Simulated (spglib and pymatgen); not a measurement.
Simulated powder pattern, Cu Kα1, λ = 1.54056 Å (kinematic, ideal powder, no thermal factors, no anomalous dispersion; the 14 strongest lines at most, above 1 %, up to 2θ = 90°):

```tsv
2θ (°)	I/Imax (%)
11.36	27
17.33	13
22.84	30
26.26	30
26.39	100
33.17	27
35.08	41
37.08	42
40.11	33
40.57	22
41.57	14
46.42	26
48.58	18
66.71	15
```

Pick the candidate that matches the pattern.
(A) Yb4As2O, I4/mmm (No. 139), a = b = 4.5155 Å, c = 15.3096 Å, α = β = γ = 90.00°
(B) LiYb2Cl5, C2/c (No. 15), a = 15.1622 Å, b = 6.4864 Å, c = 7.0744 Å, α = γ = 90.00°, β = 95.45°
(C) Yb4Cl6O, P6₃mc (No. 186), a = b = 8.9851 Å, c = 6.7815 Å, α = β = 90.00°, γ = 120.00°
(D) Rb3ClO, Pnma (No. 62), a = 8.7137 Å, b = 4.3214 Å, c = 15.7208 Å, α = β = γ = 90.00°

C, Yb4Cl6O, P6₃mc (No. 186), a = b = 8.9851 Å, c = 6.7815 Å, α = β = 90.00°, γ = 120.00°

Other candidates: LiYb2Cl5, DFT-relaxed, Materials Project mp-23421; Yb4As2O, DFT-relaxed, Materials Project mp-9799; Rb3ClO, DFT-relaxed, Materials Project mp-755428.

Structure: Materials Project mp-554831, relaxed with DFT. Worked out with spglib and pymatgen to 0.01 Å.
